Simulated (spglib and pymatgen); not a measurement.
Pr$_{2}$Ni$_{3}$P$_{4}$ structure problem

```
CELL_PARAMETERS angstrom
      3.97347     0.00000     0.00000
      0.00000     3.97347     0.00000
      0.00000     0.00000     9.25342
ATOMIC_POSITIONS crystal
  Pr 0.50000 0.00000 0.76326
  Pr 0.00000 0.50000 0.23674
  Ni 0.00000 0.00000 0.50000
  Ni 0.00000 0.00000 0.00000
  Ni 0.50000 0.50000 0.50000
  P  0.00000 0.50000 0.87825
  P  0.50000 0.00000 0.12175
  P  0.50000 0.00000 0.37816
  P  0.00000 0.50000 0.62184
```

Q: Give the reciprocal lattice vectors (with 2π) and the volume of the Brillouin zone.

A: rows in 1/Å:
```
1.5813  0.0000  0.0000
0.0000  1.5813  0.0000
0.0000  0.0000  0.6790
```

Zone volume 1.698 Å⁻³.

Q: Reduce the Γ-centred 6×6×4 Monkhorst–Pack mesh by symmetry and time reversal: how many points are left?

A: 30 of 144.

The structure is the DFT-relaxed one (GGA, GGA+U or r2SCAN) of Materials Project entry mp-1219846. By spglib and pymatgen, symprec 0.01 Å.
